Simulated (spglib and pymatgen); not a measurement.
## CoRhS₄: one structure

CoRhS₄: monoclinic, a = 5.6672 Å, b = 5.6393 Å, c = 5.6435 Å, α = 90.00°, β = 90.05°, γ = 90.00°.

Give the spacings of the planes (3 1 -2) and (2 0 -1) and the angle between them.

d(3 1 -2) = 1.513 Å, d(2 0 -1) = 2.533 Å, angle between normals 17.1°; both lie in the zone [-1 -1 -2].

Give the spacings of the planes (1 -1 0) and (1 3 -1) and the angle between them.

d(1 -1 0) = 3.997 Å, d(1 3 -1) = 1.701 Å, angle between normals 115.5°; both lie in the zone [114].

Give the spacings of the planes (3 -1 -1) and (221) and the angle between them.

d(3 -1 -1) = 1.708 Å, d(221) = 1.884 Å, angle between normals 72.7°; both lie in the zone [1 -5 8].

Structure: Materials Project mp-1226106, relaxed with DFT. (spglib and pymatgen; tolerance 0.01 Å.)
